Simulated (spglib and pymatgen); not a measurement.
# EuCuTeF in P4/nmm

```cif
data_Cu2Eu2F2Te2
_chemical_formula_sum 'Eu2 Cu2 Te2 F2'
_space_group_name_H-M_alt 'P4/nmm :1'
_space_group_IT_number 129
_space_group_name_Hall 'P 4ab 2ab -1ab'
_cell_length_a 4.22379
_cell_length_b 4.22379
_cell_length_c 9.21090
_cell_angle_alpha 90.000
_cell_angle_beta 90.000
_cell_angle_gamma 90.000
loop_
_space_group_symop_operation_xyz
  'x, y, z'
  '-y+1/2, x+1/2, z'
  '-x, -y, z'
  'y+1/2, -x+1/2, z'
  'x+1/2, -y+1/2, -z'
  '-y, -x, -z'
  '-x+1/2, y+1/2, -z'
  'y, x, -z'
  '-x+1/2, -y+1/2, -z'
  'y, -x, -z'
  'x+1/2, y+1/2, -z'
  '-y, x, -z'
  '-x, y, z'
  'y+1/2, x+1/2, z'
  'x, -y, z'
  '-y+1/2, -x+1/2, z'
loop_
_atom_site_label
_atom_site_type_symbol
_atom_site_symmetry_multiplicity
_atom_site_Wyckoff_symbol
_atom_site_fract_x
_atom_site_fract_y
_atom_site_fract_z
_atom_site_occupancy
Eu1 Eu 2 c 0.50000 0.00000 0.15289 1
Cu1 Cu 2 b 0.50000 0.50000 0.50000 1
Te1 Te 2 c 0.00000 0.50000 0.32233 1
F1 F 2 a 0.00000 0.00000 0.00000 1
```

**Question.** Describe the stacking of atomic layers parallel to (110) and the surface mesh of an ideal cut.

**Answer.** Surface mesh 5.973 Å × 9.211 Å, angle 90.0°, area 55.02 Å². The stacking repeats (up to a lateral shift) every 2.987 Å. Layers (atoms within 0.1 Å grouped), per mesh:

| layer | height (Å) | atoms | gap to next (Å) |
|---|---|---|---|
| 1 | 0.00 | Eu2 Te2 | 1.49 |
| 2 | 1.49 | Cu2 F2 | 1.49 |

The structure is the DFT-relaxed one (GGA, GGA+U or r2SCAN) of Materials Project entry mp-13339. Analysis: spglib and pymatgen, 0.01 Å.
